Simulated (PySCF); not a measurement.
Gas-phase reaction: 2 GeH2 + NH2 → Ge2H6 + N

Computed with PySCF and rigid-rotor harmonic-oscillator thermochemistry at 1 bar. † marks an energy on the PBE0/def2-TZVP geometry and frequencies. CCSD(T) freezes the core. Open shells (unrestricted): NH2 (multiplicity 2), N (multiplicity 4); the rest are closed-shell singlets. Ge: all electrons, no relativistic terms. GeH2: computed as isolated molecules; such fragments, hydroxides, amides, oligomers or adducts are transient or little studied in the gas. CCSD(T) isn't extrapolated to the basis-set limit.

```
level               ΔH°(298 K), kJ
------------------  --------------
BLYP/def2-TZVP†                 15
CCSD(T)/def2-SVP†                …
M06-2X/def2-TZVP†              -62
r2SCAN/def2-TZVP†                …
ωB97M-V/def2-TZVP†               …
ωB97X-V/def2-TZVP†             -80
```

Question: What belongs in the gaps?

Answer: 
- CCSD(T)/def2-SVP†, ΔH°(298 K), kJ: -121
- r2SCAN/def2-TZVP†, ΔH°(298 K), kJ: -98
- ωB97M-V/def2-TZVP†, ΔH°(298 K), kJ: -57
